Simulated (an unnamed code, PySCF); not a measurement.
Molecule: C4H6, charge 0, multiplicity 1. 
Structure (B3LYP-D3(BJ)/def2-TZVP (unnamed code) minimum search):
```xyz
10

C      1.6187     0.0115    -0.0579
C      0.1521     0.0824     0.0417
C     -0.9339     0.6623     0.4214
C     -1.1205    -0.6336    -0.3228
H      1.9890    -0.9037     0.4120
H      1.9284    -0.0233    -1.1059
H      2.0955     0.8683     0.4200
H     -1.4320     1.4777     0.9142
H     -1.4080    -1.5341     0.2209
H     -1.4709    -0.6200    -1.3553
```


Quantity: enthalpy of formation at 298 K (from the atomisation energy, B3LYP-D3(BJ)/def2-TZVP harmonic zero-point and thermal terms from PySCF, and the atoms' enthalpies of formation in the G2/97 table; no spin-orbit terms, and no core term in the frozen-core levels), in eV. Correlated levels leave the core frozen unless marked. Open shells are spin-unrestricted. Spin-orbit coupling is left out. Non-relativistic. The coupled-cluster limit lacks core correlation, which all-electron functionals hold. CBS marks a two-point X^-3 extrapolation of the correlation energy; Hartree-Fock from the larger set.

| level | program | enthalpy of formation at 298 K (eV) |
|---|---|---|
| HF/6-31G* | unnamed code | 13.64 |
| HF/aug-cc-pVDZ | unnamed code | 14.10 |
| BLYP-D4/def2-TZVPD | unnamed code + dftd4 | 2.59 |
| BHLYP-D3(BJ)/def2-TZVPD | unnamed code + dftd3 | 3.65 |
| RI-MP2/cc-pVQZ | unnamed code | 2.27 |
| CCSD/CBS(cc-pVTZ,cc-pVQZ) | unnamed code | 3.34 |
| CCSD(T)/CBS(cc-pVTZ,cc-pVQZ) | unnamed code | 2.63 |
